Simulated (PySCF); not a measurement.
Gas-phase reaction: 3 SeF6 + O3 ⇌ 3 SeF4 + 3 F2O

Energies from PySCF, thermal terms from the rigid-rotor harmonic-oscillator model, ideal gas at 1 bar. † marks an energy on the PBE0/def2-TZVP geometry and frequencies; other levels use their own. MP2 freezes the core. All species are closed-shell singlets. Se: all electrons, no relativistic terms. MP2 isn't extrapolated to the basis-set limit. Strong static correlation: O3.

MP2/def2-TZVPP† gives ΔH°(298 K) = 1240 kJ.

Problem. What do ωB97X-V/def2-TZVP†, M06-2X/def2-TZVP†, PBE0/def2-TZVP give?

Solution. ωB97X-V/def2-TZVP†: 1005 kJ; M06-2X/def2-TZVP†: 1106 kJ; PBE0/def2-TZVP: 988 kJ. For scale, ΔH°(298 K) is 1240 kJ at this level, 984 kJ at ωB97M-V/def2-TZVP†, and runs from 689 to 1240 kJ over the 19 levels computed.
